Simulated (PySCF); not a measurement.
BClH4O2SSi, SMILES OB(O)S[SiH2]Cl.

Geometry optimised at B3LYP-D3(BJ)/def2-SVP. This is a generated structure with no PubChem entry under its InChIKey; it may be hypothetical. The values are those of a single conformer.

These are r2SCAN/def2-TZVP (PySCF) values and carry that method's errors.

Gas-phase values at a fixed geometry.

Computed frontier levels, gap, dipole moment and polarisability:
```yaml
highest_occupied_level: -6.90 eV
lowest_empty_level: -0.68 eV
orbital_gap: 6.22 eV
dipole_moment: 1.97 D
quadrupole, principal values (traceless, Buckingham form, about the centre of nuclear charge): -6.35, 1.55, 4.79 D·Å
mean_static_polarisability: 77.2 bohr³ (11.44 Å³)
polarisability_principal_values: 63.2, 75.8, 92.6 bohr³
```
